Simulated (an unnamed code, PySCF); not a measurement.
The pair A = C2H3N (SMILES CC#N) (first 6 atoms), B = AsH3 (SMILES [AsH3]); geometry from B3LYP-D3(BJ)/def2-TZVP.
(charge 0, multiplicity 1):
```xyz
10

C      0.15073     0.36013    -0.57135
C      1.10027     1.07372     0.26616
N      1.84545     1.63151     0.94091
H     -0.48138     1.06646    -1.11001
H      0.67918    -0.26233    -1.29379
H     -0.47758    -0.27507     0.05396
As     0.03586    -0.29206     3.34917
H      1.50349    -0.54088     3.66082
H     -0.42511    -0.88938     4.67534
H      0.08043     1.11951     3.91323
```

Correlated levels freeze the cores. Filled d and f shells under p-block atoms count as core. CBS: X⁻³ extrapolation of the correlation energy, Hartree–Fock from the larger set. MP2 and its Hartree–Fock in aug-cc-pVTZ are density fitted.

Run with the unnamed code (Gaussian orbitals); PySCF for the dispersion terms. Each number belongs to the level named beside it.

The monomers are drawn apart, rigid, along the line of their centres of mass. Counterpoise-corrected interaction energies (kcal/mol):

```
level                                                     R = 4.988 Å  R = 6.402 Å
--------------------------------------------------------  -----------  -----------
PBE/def2-TZVPPD                                               -0.5483      -0.1658
PBE-D3(BJ)/def2-TZVPPD                                        -0.8716      -0.2431
wB97M-V/def2-TZVPPD                                           -0.7560      -0.2310
MP2/CBS(aug-cc-pVDZ, aug-cc-pVTZ) + ΔCCSD(T)/aug-cc-pVDZ      -0.7548      -0.2313
```

**Question.** R is the distance of the centres of mass. Find the local exponent m of E ∝ R⁻ᵐ between the two points.

**Answer.** 
m = ln(E₁/E₂)/ln(R₂/R₁): PBE/def2-TZVPPD 4.8; PBE-D3(BJ)/def2-TZVPPD 5.1; wB97M-V/def2-TZVPPD 4.7; MP2/CBS(aug-cc-pVDZ, aug-cc-pVTZ) + ΔCCSD(T)/aug-cc-pVDZ 4.7. For scale, two fixed dipoles give m = 3, dipole and quadrupole 4, quadrupoles 5, and dispersion or dipole-induced dipole 6 at long range; at these distances several terms mix, and what is left of overlap and damping shifts m, so it need not match one of them.

The unnamed code is a program for electronic structure.
